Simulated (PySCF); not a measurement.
Gas-phase reaction: 2 AlCl3.H2O + Al2O2 = 2 AlCl2 + Al(OH)3 + AlCl2OH

Method: PySCF energies plus ideal-gas RRHO corrections (1 bar). † marks an energy on the PBE0/def2-TZVP geometry and frequencies; other levels use their own. MP2 and CCSD(T) freeze the core. 6-31G* has spherical d functions here. Open shells (unrestricted): AlCl2 (multiplicity 2); the rest are closed-shell singlets. B3LYP is the form with VWN-RPA correlation. Adducts (AlCl3.H2O) have no counterpoise correction, and HF, PBE, BLYP, B3LYP and PBE0 lack dispersion. AlCl3.H2O, Al(OH)3, AlCl2OH: computed as isolated molecules; such fragments, hydroxides, amides, oligomers or adducts are transient or little studied in the gas. MP2 isn't extrapolated to the basis-set limit. CCSD(T) isn't extrapolated to the basis-set limit. Strong static correlation: Al2O2. Warning, large T1 diagnostic: Al2O2 (CCSD(T)/def2-TZVPP†).

CCSD(T)/def2-TZVPP† gives ΔH°(298 K) = 98 kJ.

Problem. What do HF/6-31G*, B3LYP/def2-TZVP†, MP2/def2-TZVPP† give?

Solution. HF/6-31G*: -105 kJ; B3LYP/def2-TZVP†: 35 kJ; MP2/def2-TZVPP†: 95 kJ. For scale, ΔH°(298 K) is 98 kJ at this level, 69 kJ at ωB97M-V/def2-TZVP†, and runs from -156 to 155 kJ over the 19 levels computed.
